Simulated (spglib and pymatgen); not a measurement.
```cif
data_Ga12Sm20
_chemical_formula_sum 'Sm20 Ga12'
_space_group_name_H-M_alt 'I4/mcm'
_space_group_IT_number 140
_space_group_name_Hall '-I 4 2c'
_cell_length_a 7.76281
_cell_length_b 7.76281
_cell_length_c 14.43576
_cell_angle_alpha 90.000
_cell_angle_beta 90.000
_cell_angle_gamma 90.000
loop_
_atom_site_label
_atom_site_type_symbol
_atom_site_symmetry_multiplicity
_atom_site_Wyckoff_symbol
_atom_site_fract_x
_atom_site_fract_y
_atom_site_fract_z
_atom_site_occupancy
Sm1 Sm 4 c 0.00000 0.00000 0.00000 1
Sm2 Sm 16 l 0.17308 0.32692 0.14811 1
Ga1 Ga 4 a 0.00000 0.00000 0.25000 1
Ga2 Ga 8 h 0.38206 0.11794 0.00000 1
```

### Question
Compute the powder pattern for Cu Kα radiation (λ = 1.54184 Å).

### Answer
Simulated powder pattern, Cu Kα, λ = 1.54184 Å (kinematic, ideal powder, no thermal factors, no anomalous dispersion; the 30 strongest lines at most, above 1 %, up to 2θ = 90°):

| 2θ (°) | d (Å) | I/Imax (%) | hkl |
|---|---|---|---|
| 26.07 | 3.418 | 11 | (202) |
| 26.41 | 3.375 | 16 | (211) |
| 29.62 | 3.016 | 15 | (114) |
| 31.78 | 2.815 | 100 | (213) |
| 32.63 | 2.745 | 16 | (220) |
| 33.92 | 2.643 | 44 | (204) |
| 36.61 | 2.455 | 42 | (310) |
| 37.38 | 2.406 | 15 | (006) |
| 42.45 | 2.129 | 4.0 | (321) |
| 48.78 | 1.867 | 11 | (411) |
| 49.84 | 1.830 | 4.9 | (330) |
| 50.58 | 1.804 | 4.8 | (008) |
| 51.55 | 1.773 | 11 | (217) |
| 52.17 | 1.753 | 19 | (413) |
| 52.73 | 1.736 | 5.0 | (420) |
| 53.32 | 1.718 | 11 | (316) |
| 56.38 | 1.632 | 16 | (334) |
| 63.92 | 1.456 | 4.7 | (336) |
| 63.94 | 1.456 | 5.1 | (219) |
| 64.04 | 1.454 | 8.0 | (318) |
| 66.68 | 1.403 | 9.8 | (514) |
| 67.34 | 1.390 | 11 | (417) |
| 67.87 | 1.381 | 7.7 | (523) |
| 69.47 | 1.353 | 3.7 | (2 0 10) |
| 70.77 | 1.331 | 5.6 | (530) |
| 73.15 | 1.294 | 5.1 | (600) |
| 77.81 | 1.228 | 4.6 | (2 1 11) |
| 81.95 | 1.176 | 3.7 | (543) |
| 83.12 | 1.162 | 6.1 | (624) |
| 85.72 | 1.133 | 4.4 | (3 3 10) |

The structure is the DFT-relaxed one (GGA, GGA+U or r2SCAN) of Materials Project entry mp-1105942. By spglib and pymatgen, symprec 0.01 Å.
